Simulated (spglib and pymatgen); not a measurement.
Tb3GaCo3: a form to analyse

```
CELL_PARAMETERS angstrom
      2.02115    -5.03557     0.00000
      2.02115     5.03557     0.00000
      0.00000     0.00000    13.03244
ATOMIC_POSITIONS crystal
  Tb 0.79216 0.20784 0.39542
  Tb 0.20784 0.79216 0.60458
  Tb 0.20784 0.79216 0.89542
  Tb 0.79216 0.20784 0.10458
  Tb 0.50705 0.49295 0.25000
  Tb 0.49295 0.50705 0.75000
  Ga 0.50000 0.50000 0.50000
  Ga 0.50000 0.50000 0.00000
  Co 0.08450 0.91550 0.40657
  Co 0.91550 0.08450 0.59343
  Co 0.91550 0.08450 0.90657
  Co 0.08450 0.91550 0.09343
  Co 0.20764 0.79236 0.25000
  Co 0.79236 0.20764 0.75000
```

Question: Give the reciprocal lattice vectors (with 2π) and the volume of the Brillouin zone.

Answer: rows in 1/Å:
```
 1.5544  -0.6239   0.0000
 1.5544   0.6239   0.0000
 0.0000   0.0000   0.4821
```

Zone volume 0.9351 Å⁻³.

Question: Reduce the Γ-centred 10×10×4 Monkhorst–Pack mesh by symmetry and time reversal: how many points are left?

Answer: 93 of 400.

The structure is the DFT-relaxed one (GGA, GGA+U or r2SCAN) of Materials Project entry mp-1104279. Worked out with spglib and pymatgen to 0.01 Å.
